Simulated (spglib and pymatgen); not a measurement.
## Li$_{2}$FeF$_{6}$ in P4₂/mnm

Space group P4₂/mnm (No. 136); a = 4.6415 Å, b = 4.6415 Å, c = 8.5581 Å, α = 90.00°, β = 90.00°, γ = 90.00°

```tsv
atom	site	symmetry	x	y	z
Li	4e	2.mm	0.0000	0.0000	0.3455
Fe	2a	m.mm	0.0000	0.0000	0.0000
F	8j	..m	0.3135	0.3135	0.3467
F	4f	m.2m	0.2941	0.2941	0.0000
```

### Question
Do the factor-group analysis of the Γ-point phonons.

### Answer
Point group 4/mmm, 18 atoms in the primitive cell, 54 modes. Γ = 4A1g + 2A2g + 2B1g + 4B2g + 6Eg + A1u + 5A2u + 5B1u + B2u + 9Eu. Acoustic: A2u + Eu. IR active: 4A2u + 8Eu. Raman active: 4A1g + 2B1g + 4B2g + 6Eg. Silent: 2A2g + A1u + 5B1u + B2u. (Labels as in phonopy's character tables, standard setting.)

Structure: Materials Project mp-755193, relaxed with DFT. Worked out with spglib and pymatgen to 0.01 Å.
